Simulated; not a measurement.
This concerns the energy of the reaction as written. Reaction: 1/2 cell B + 1/2 C (graphite) → cell A. Negative: the products are lower in energy.

Cell A: a slab of TaN (rock salt, Fm-3m) cut along (100), 11 atoms, square cell of 3.10 Å (9.6 Å²), symmetry P4mm, 10.3 Å thick under 16 Å of vacuum, in-plane vectors held at the crystal's; planes from bottom to top: TaN × 4 | N | Ta | C, its two faces unlike (dipole correction applied); added, foreign or displaced atoms, above the top plane: C bound to 1 N at 1.46 Å; partly filled levels (a metallic host or states in the gap) with PBE; spin state with PBE: run without spin, k-point mesh 10×10×1.
```
CELL_PARAMETERS angstrom
      3.10067     0.00000     0.00000
      0.00000     3.10067     0.00000
      0.00000     0.00000    26.23169
ATOMIC_POSITIONS crystal
  Ta 0.00000 0.00000 0.30949
  N  0.50000 0.50000 0.29450
  N  0.00000 0.00000 0.39083
  Ta 0.50000 0.50000 0.38386
  Ta 0.00000 0.00000 0.47713
  N  0.50000 0.50000 0.46710
  N  0.00000 0.00000 0.56498
  Ta 0.50000 0.50000 0.55303
  Ta 0.00000 0.00000 0.65821
  N  0.50000 0.50000 0.63083
  C  0.50000 0.50000 0.68645
```

Cell B: a slab of TaN (rock salt, Fm-3m) cut along (100), 21 atoms, square cell of 4.39 Å (19.2 Å²), symmetry P4mm, 10.2 Å thick under 16 Å of vacuum, in-plane vectors held at the crystal's; planes from bottom to top: Ta2N2 × 5 | C, its two faces unlike (dipole correction applied); added, foreign or displaced atoms, above the top plane: C bound to 1 N at 1.45 Å; partly filled levels (a metallic host or states in the gap) with PBE; spin state with PBE: run without spin, k-point mesh 7×7×1.
```yaml
crystal:
  lattice:
    - [4.38501, 0.00000, 0.00000]
    - [0.00000, 4.38501, 0.00000]
    - [0.00000, 0.00000, 26.23169]
  atoms:
    - { symbol: N, position: [0.00000, 0.50000, 0.29504] }
    - { symbol: Ta, position: [0.00000, 0.00000, 0.31010] }
    - { symbol: Ta, position: [0.50000, 0.50000, 0.31010] }
    - { symbol: N, position: [0.50000, 0.00000, 0.29622] }
    - { symbol: Ta, position: [0.00000, 0.50000, 0.38342] }
    - { symbol: N, position: [0.00000, 0.00000, 0.39143] }
    - { symbol: Ta, position: [0.50000, 0.00000, 0.38527] }
    - { symbol: N, position: [0.50000, 0.50000, 0.39143] }
    - { symbol: N, position: [0.00000, 0.50000, 0.46529] }
    - { symbol: Ta, position: [0.00000, 0.00000, 0.47765] }
    - { symbol: Ta, position: [0.50000, 0.50000, 0.47765] }
    - { symbol: N, position: [0.50000, 0.00000, 0.46978] }
    - { symbol: Ta, position: [0.00000, 0.50000, 0.54886] }
    - { symbol: N, position: [0.00000, 0.00000, 0.56323] }
    - { symbol: Ta, position: [0.50000, 0.00000, 0.55929] }
    - { symbol: N, position: [0.50000, 0.50000, 0.56323] }
    - { symbol: N, position: [0.00000, 0.50000, 0.62862] }
    - { symbol: Ta, position: [0.00000, 0.00000, 0.64607] }
    - { symbol: Ta, position: [0.50000, 0.50000, 0.64607] }
    - { symbol: N, position: [0.50000, 0.00000, 0.64527] }
    - { symbol: C, position: [0.00000, 0.50000, 0.68378] }
```

Reference: C (graphite, P6₃/mmc), 4 atoms in the cell, k-point mesh 18×18×6 on the run's own vectors. Conventional cell: a = 2.4650 Å, b = 2.4650 Å, c = 6.7419 Å, α = 90.00°, β = 90.00°, γ = 120.00°.

Computed with an electronic-structure code (plane waves, PAW), the program's default PAW set, cutoff 420 eV, 500 eV for r2SCAN. The structures are at rest with PBE+D3(BJ), within the held lattices; other levels are single points on them. Neutral cells; Fermi-Dirac smearing of at most 0.05 eV in the solids, energies taken to zero width. The lattices are those relaxed with PBE+D3(BJ), so at other levels the solids can be strained, which adds to the spread. Larger cells are relaxed from a start prepared with the learned potential CHGNet till forces fall under 0.03 eV/Å, which some starts already meet. A dispersion term (D3(BJ), or D4 for r2SCAN) was computed beside these levels and is taken off wherever the name lacks it. Static lattices, no vibrational contributions. The structures are the rest points that the relaxations reached, not proven lowest. The runs are scalar-relativistic, without spin-orbit coupling. No correction for cell size. Cell A has symmetry P4mm and got no random move, so less symmetric positions, which may lie lower, weren't tried. Cell B has symmetry P4mm and got no random move, so less symmetric positions, which may lie lower, weren't tried.

Q: Estimate the value that PBE+D3(BJ) returns for this input.

A: 1.23 eV, for 1/2 cell B + 1/2 C (graphite) → cell A.

Q: How does the value move with the functional?

A: 
```tsv
Functional	value (eV)	less PBE+D3(BJ)
PBE	1.23	0.00
r2SCAN	1.21	-0.02
r2SCAN+D4	1.22	-0.01
```

The levels span only 0.02 eV, too little to tell them apart.

The program is a quantum-chemistry and plane-wave code.
